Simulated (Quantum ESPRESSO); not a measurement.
**Quantum ESPRESSO run on SiP2O7 (P1, 40 atoms in the cell): self-consistent single point**

Method: LDA (PZ), GBRV 1.5 ultrasoft (LDA) pseudopotentials (plane waves; Quantum ESPRESSO).

Input as run:

```fortran
&CONTROL
  calculation = 'scf'
  prefix = 'pwscf'
  outdir = './tmp/'
  pseudo_dir = './'
  tprnfor = .true.
  tstress = .true.
/
&SYSTEM
  ibrav = 0
  nat = 40
  ntyp = 3
  ecutwfc = 40
  ecutrho = 200
  occupations = 'smearing'
  smearing = 'fermi-dirac'
  degauss = 0.00147
/
&ELECTRONS
  conv_thr = 1.0d-10
  mixing_beta = 0.7
/
ATOMIC_SPECIES
Si    28.0850  si_lda_v1.uspp.F.UPF
P     30.9738  p_lda_v1.5.uspp.F.UPF
O     15.9990  o_lda_v1.2.uspp.F.UPF
CELL_PARAMETERS {angstrom}
   7.7336700000     0.0000000000     0.0000000000
   0.0000000000     7.7336700000     0.0000000000
   0.0000000000     0.0000000000     7.7336700000
ATOMIC_POSITIONS {bohr}
Si   -0.0059188799   -0.0748994060   -0.2463715485
Si    7.2932145671    0.1384579458    7.2790238699
Si    7.5515407915    7.2105110084    0.0402191542
Si   -0.1677308258    7.5405214447    7.3347344134
P     9.2021629394   12.7142655043    1.8485027248
P     5.4585079475    1.8453167599   12.9633407386
P    12.9129498798    1.6045718009    9.0607967045
P     1.6821018202   12.8520511823    5.8002246129
P     1.6759198790    8.8860801389   12.7137101526
P    12.7999211957    5.7844701622    1.6283642366
P     5.7014889277    5.5758332999    5.5744449207
P     9.2976834306    9.1715162946    8.9775377941
O    13.5649327674    2.8694729690    1.4917038766
O     1.0647407262   11.9003391401   13.3187658222
O     8.3457083270   11.6540552787    8.7705523722
O     6.4056894890    2.8985266312    5.6827385008
O     6.4081447281    4.5146000580   13.1676517036
O     8.2007030771   10.2598448533    1.6276042817
O     0.9096368442   10.3611234647    5.9255002633
O    13.7170991313    4.7088270054    8.6250648432
O     1.3437464939   13.5924226762    2.7073687327
O    12.9885215536    0.8994212959   11.9546905334
O     8.7760766601    8.3103558074   11.6051404862
O     5.7044410604    6.3808886516    2.7915045142
O    13.4037492457    6.5107094171    4.4366169887
O     1.6563364245    7.9881202948   10.3102064832
O     5.7243898778    0.7151029919   10.1507328601
O     8.7683601945   13.6580857067    4.2367780663
O     2.6564079076    1.5638995967   13.6443480595
O    11.7120018435   13.0180721094    0.9281095952
O    11.7208290126    8.8328540635    8.2766693429
O     2.7149390531    5.6665310001    6.6145455691
O     4.4954988827   13.2077247126    6.5383308565
O    10.1601592244    1.3240753524    8.1465709015
O    10.1704770743    5.7616130557    0.7114493624
O     4.3751921685    8.7048601128   13.7043260424
O     7.2788338811    7.1783882973    7.3119796085
O     0.2252243406    7.3341498327    0.0637192995
O     0.0485494296   -0.1489365554    7.2892394181
O     7.1190533532    0.1474604890    0.0549067450
K_POINTS {automatic}
2 2 2  1 1 1
```

Output, abridged:

```
     G-vector sticks info
     --------------------
     sticks:   dense  smooth     PW     G-vecs:    dense   smooth      PW
     Sum        3397    2725    725               149245   106431   14531

     bravais-lattice index     =            0
     lattice parameter (alat)  =      14.6145  a.u.
     unit-cell volume          =    3121.4294 (a.u.)^3
     number of atoms/cell      =           40
     number of atomic types    =            3
     number of electrons       =       224.00
     number of Kohn-Sham states=          134
     kinetic-energy cutoff     =      40.0000  Ry
     charge density cutoff     =     200.0000  Ry
     scf convergence threshold =      1.0E-10
     mixing beta               =       0.7000
     number of iterations used =            8  plain     mixing
     Exchange-correlation= SLA  PZ   NOGX NOGC
                           (   1   1   0   0   0   0   0)

     crystal axes: (cart. coord. in units of alat)
               a(1) = (   1.000000   0.000000   0.000000 )
               a(2) = (   0.000000   1.000000   0.000000 )
               a(3) = (   0.000000   0.000000   1.000000 )

     reciprocal axes: (cart. coord. in units 2 pi/alat)
               b(1) = (  1.000000  0.000000  0.000000 )
               b(2) = (  0.000000  1.000000  0.000000 )
               b(3) = (  0.000000  0.000000  1.000000 )

     ./si_lda_v1.uspp.F.UPF
     Pseudo is Ultrasoft + core correction, Zval =  4.0
     Using radial grid of  899 points,  6 beta functions with:
     Q(r) pseudized with  8 coefficients,  rinner =    0.900   0.900   0.900
                                                       0.900   0.900

     ./p_lda_v1.5.uspp.F.UPF
     Pseudo is Ultrasoft + core correction, Zval =  5.0
     Using radial grid of  903 points,  6 beta functions with:
     Q(r) pseudized with  8 coefficients,  rinner =    1.300   1.300   1.300
                                                       1.300   1.300

   [... lines left out ...]
         5        P      tau(   5) = (   0.6296590   0.8699750   0.1264840  )
         6        P      tau(   6) = (   0.3734990   0.1262660   0.8870180  )
   [... 29 lines left out ...]
        36        O      tau(  36) = (   0.2993730   0.5956310   0.9377200  )
        37        O      tau(  37) = (   0.4980550   0.4911820   0.5003230  )
        38        O      tau(  38) = (   0.0154110   0.5018400   0.0043600  )
        39        O      tau(  39) = (   0.0033220  -0.0101910   0.4987670  )
        40        O      tau(  40) = (   0.4871220   0.0100900   0.0037570  )

     number of k points=     4  Fermi-Dirac smearing, width (Ry)=  0.0015
                       cart. coord. in units 2pi/alat
        k(    1) = (   0.2500000   0.2500000   0.2500000), wk =   0.5000000
        k(    2) = (  -0.2500000  -0.2500000   0.2500000), wk =   0.5000000
        k(    3) = (  -0.2500000   0.2500000  -0.2500000), wk =   0.5000000
        k(    4) = (   0.2500000  -0.2500000  -0.2500000), wk =   0.5000000

     Dense  grid:   149245 G-vectors     FFT dimensions: (  72,  72,  72)

     Smooth grid:   106431 G-vectors     FFT dimensions: (  60,  60,  60)

     Initial potential from superposition of free atoms

     starting charge     223.9964, renormalised to     224.0000
     Self-consistent Calculation

     iteration #  1     ecut=    40.00 Ry     beta= 0.70
     Davidson diagonalization with overlap
     ethr =  1.00E-02,  avg # of iterations =  3.5

     total energy              =   -1064.44749416 Ry
     estimated scf accuracy    <      10.52259228 Ry

     iteration #  2     ecut=    40.00 Ry     beta= 0.70
     Davidson diagonalization with overlap
     ethr =  4.70E-03,  avg # of iterations =  3.0

     total energy              =   -1067.37592199 Ry
     estimated scf accuracy    <       9.04465185 Ry

     iteration #  3     ecut=    40.00 Ry     beta= 0.70
     Davidson diagonalization with overlap
     ethr =  4.04E-03,  avg # of iterations =  2.0

     total energy              =   -1069.02411722 Ry
     estimated scf accuracy    <       0.44324086 Ry

   [... 10 blocks of this kind left out ...]

     iteration # 14     ecut=    40.00 Ry     beta= 0.70
     Davidson diagonalization with overlap
     ethr =  1.25E-12,  avg # of iterations =  2.8

     total energy              =   -1069.12647001 Ry
     estimated scf accuracy    <          3.5E-10 Ry

     iteration # 15     ecut=    40.00 Ry     beta= 0.70
     Davidson diagonalization with overlap
     ethr =  1.56E-13,  avg # of iterations =  3.8
     End of self-consistent calculation

          k = 0.2500 0.2500 0.2500 ( 13322 PWs)   bands (ev):

   -19.0689 -18.9026 -18.2413 -17.7306 -17.5366 -17.2861 -17.0208 -16.5519
   -16.4839 -16.2917 -16.0946 -15.7613 -15.2784 -15.1911 -15.0778 -14.9156
   -14.7550 -14.6218 -14.4776 -14.3285 -14.1464 -14.0225 -13.8765 -13.4836
   -13.2021 -13.1114 -12.4983 -12.3270  -9.0875  -8.2148  -8.0407  -7.1300
    -6.8789  -6.4798  -6.2245  -5.6994  -5.3220  -5.1255  -4.7384  -4.6397
    -4.5027  -4.2706  -4.2020  -4.0222  -3.5881  -3.5621  -3.2857  -3.1856
    -2.9955  -2.7964  -2.5484  -2.3762  -2.2618  -2.0416  -1.8663  -1.8161
    -1.5621  -1.4588  -1.1809  -1.0437  -0.9396  -0.8012  -0.6473  -0.6150
    -0.5570  -0.3832  -0.3033  -0.1519  -0.1265  -0.0529   0.1202   0.2407
     0.2847   0.3533   0.4961   0.5333   0.6166   0.7100   0.8491   0.9161
     1.0294   1.0971   1.1924   1.3271   1.4115   1.4574   1.5631   1.6482
     1.7436   1.8237   1.9229   1.9967   2.1036   2.1885   2.2343   2.4091
     2.5296   2.6183   2.7349   2.8625   2.9339   3.0791   3.2812   3.3458
     3.4770   3.5902   3.6985   3.8263   3.8597   4.0318   4.1033   4.3435
     8.4251   9.6058   9.9147  10.0939  10.2863  10.4576  10.6330  10.7736
    10.9681  11.0333  11.3845  11.5375  11.6626  11.8392  11.9368  12.1391
    12.2353  12.4493  12.5418  12.7267  12.8024  12.9876

          k =-0.2500-0.2500 0.2500 ( 13322 PWs)   bands (ev):

   -19.0689 -18.9027 -18.2402 -17.7336 -17.5403 -17.2817 -17.0113 -16.5343
   -16.5023 -16.3094 -16.1096 -15.7304 -15.2799 -15.1749 -15.0475 -14.9410
   -14.7576 -14.7082 -14.4465 -14.2839 -14.1578 -14.0045 -13.8937 -13.4746
   -13.2101 -13.1172 -12.4918 -12.3300  -9.0792  -8.3648  -7.8187  -7.1858
    -6.7978  -6.6803  -6.2108  -5.5772  -5.3429  -5.0955  -4.8906  -4.6917
    -4.3404  -4.2305  -4.0716  -3.9890  -3.7716  -3.5543  -3.4366  -3.2131
    -2.9661  -2.7744  -2.4288  -2.3514  -2.1926  -2.0787  -1.9302  -1.7850
    -1.6456  -1.4023  -1.2787  -1.0724  -0.9263  -0.7668  -0.6429  -0.5693
    -0.4937  -0.4163  -0.3259  -0.1941  -0.0552  -0.0020   0.1112   0.2047
   [... lines left out ...]
     the Fermi energy is     5.1494 ev
!    total energy              =   -1069.12647001 Ry
   [... lines left out ...]

     convergence has been achieved in  15 iterations

     Forces acting on atoms (cartesian axes, Ry/au):

     atom    1 type  1   force =     0.03090320    0.03571095    0.22934260
     atom    2 type  1   force =    -0.05165774   -0.04129099    0.00518858
     atom    3 type  1   force =    -0.21044223    0.09414439   -0.05596803
     atom    4 type  1   force =     0.16875305   -0.11469503   -0.06551913
     atom    5 type  2   force =    -0.08813781    0.15970898   -0.25083571
     atom    6 type  2   force =     0.01702057   -0.11098834   -0.05890176
   [... 29 lines left out ...]
     atom   36 type  3   force =     0.03499560    0.00267365   -0.00000051
     atom   37 type  3   force =     0.11518398    0.09350098    0.06440698
     atom   38 type  3   force =    -0.11504231   -0.04084305    0.04010573
     atom   39 type  3   force =    -0.17641414    0.18862461    0.19161090
     atom   40 type  3   force =     0.04625153   -0.04547786    0.03187115

     Total force =     1.730454     Total SCF correction =     0.000011

          total   stress  (Ry/bohr**3)                   (kbar)     P=       12.02
   0.00012638  -0.00000764  -0.00019518           18.59       -1.12      -28.71
  -0.00000764   0.00013768   0.00027244           -1.12       20.25       40.08
  -0.00019518   0.00027244  -0.00001893          -28.71       40.08       -2.78

   JOB DONE.
```

The run converged in 15 iterations.

The starting cell comes from a database of computed structures (which also holds hypothetical and non-ambient phases and stackings), without a prior relaxation at this level. Its atoms were displaced at random from the sites of space group no. 205. Forces in this geometry exceed 1 eV/Å.

Cost on one core of a shared machine: roughly 5 min.
